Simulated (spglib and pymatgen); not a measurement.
Space group C2/m (No. 12); a = 9.841 Å, b = 6.283 Å, c = 8.863 Å, α = γ = 90.00°, β = 120.06°

| atom | site | symmetry | x | y | z |
|---|---|---|---|---|---|
| Tl | 2d | 2/m | 0.0000 | 0.5000 | 0.5000 |
| Cu | 4e | -1 | 0.2500 | 0.2500 | 0.0000 |
| Se | 4i | m | 0.0626 | 0.0000 | 0.2686 |
| O | 4i | m | 0.1703 | 0.0000 | 0.1724 |
| O | 4i | m | 0.1680 | 0.0000 | 0.4821 |
| O | 8j | 1 | 0.4454 | 0.2749 | 0.2103 |
| O | 4i | m | 0.1863 | 0.5000 | 0.0434 |

### Question
Generate every atomic position in the conventional cell.

### Answer
30 atoms, in fractional coordinates:

| atom | x | y | z |
|---|---|---|---|
| Tl | 0.0000 | 0.5000 | 0.5000 |
| Tl | 0.5000 | 0.0000 | 0.5000 |
| Cu | 0.2500 | 0.2500 | 0.0000 |
| Cu | 0.2500 | 0.7500 | 0.0000 |
| Cu | 0.7500 | 0.2500 | 0.0000 |
| Cu | 0.7500 | 0.7500 | 0.0000 |
| Se | 0.0626 | 0.0000 | 0.2686 |
| Se | 0.4374 | 0.5000 | 0.7314 |
| Se | 0.5626 | 0.5000 | 0.2686 |
| Se | 0.9374 | 0.0000 | 0.7314 |
| O | 0.1703 | 0.0000 | 0.1724 |
| O | 0.3297 | 0.5000 | 0.8276 |
| O | 0.6703 | 0.5000 | 0.1724 |
| O | 0.8297 | 0.0000 | 0.8276 |
| O | 0.1680 | 0.0000 | 0.4821 |
| O | 0.3320 | 0.5000 | 0.5179 |
| O | 0.6680 | 0.5000 | 0.4821 |
| O | 0.8320 | 0.0000 | 0.5179 |
| O | 0.0546 | 0.2251 | 0.7897 |
| O | 0.0546 | 0.7749 | 0.7897 |
| O | 0.4454 | 0.2749 | 0.2103 |
| O | 0.4454 | 0.7251 | 0.2103 |
| O | 0.5546 | 0.2749 | 0.7897 |
| O | 0.5546 | 0.7251 | 0.7897 |
| O | 0.9454 | 0.2251 | 0.2103 |
| O | 0.9454 | 0.7749 | 0.2103 |
| O | 0.1863 | 0.5000 | 0.0434 |
| O | 0.3137 | 0.0000 | 0.9566 |
| O | 0.6863 | 0.0000 | 0.0434 |
| O | 0.8137 | 0.5000 | 0.9566 |

Coordinates from mp-1105161 of the Materials Project (computed, not measured). Analysis: spglib and pymatgen, 0.01 Å.
